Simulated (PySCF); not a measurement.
Gas-phase reaction: 2 InI3 + Cl2 = 2 InCl + 3 I2

Computed with PySCF and rigid-rotor harmonic-oscillator thermochemistry at 1 bar. † marks an energy on the PBE0/def2-TZVP geometry and frequencies. MP2 and CCSD(T) freeze the core. All species are closed-shell singlets. B3LYP is the form with VWN-RPA correlation. I, In: scalar-relativistic def2 core potential, no spin-orbit coupling. MP2 isn't extrapolated to the basis-set limit; its ΔH°(298 K) is 372.5 kJ in def2-SVP and 318.6 kJ in def2-TZVPP. CCSD(T) isn't extrapolated to the basis-set limit; its ΔH°(298 K) is 321.6 kJ in def2-SVP and 289.2 kJ in def2-TZVPP. The harmonic model lacks anharmonicity and excited electronic states, which grow with temperature; levels with a mode under 35 cm⁻¹ are left out. Soft modes under 120 cm⁻¹ make the harmonic entropy rough for InI3.

ΔH° and ΔS° at 298 K: B3LYP/def2-TZVP† 188 kJ, 256 J/K; CCSD(T)/def2-SVP† 322 kJ, 256 J/K; HF/def2-TZVP† 281 kJ, 256 J/K; MP2/def2-SVP† 372 kJ, 256 J/K.

Problem. With the heat capacities included, give log10 K (1 bar) at 800, 1200, 1400, 1600, 1800 K from B3LYP/def2-TZVP†, CCSD(T)/def2-SVP†, HF/def2-TZVP†, MP2/def2-SVP†.

Solution. 
```csv
T (K),B3LYP/def2-TZVP†,CCSD(T)/def2-SVP†,HF/def2-TZVP†,MP2/def2-SVP†
800,0.8,-7.9,-5.2,-11.2
1200,4.7,-1.1,0.7,-3.3
1400,5.8,0.8,2.3,-1.1
1600,6.5,2.2,3.5,0.5
1800,7.1,3.3,4.5,1.8
```
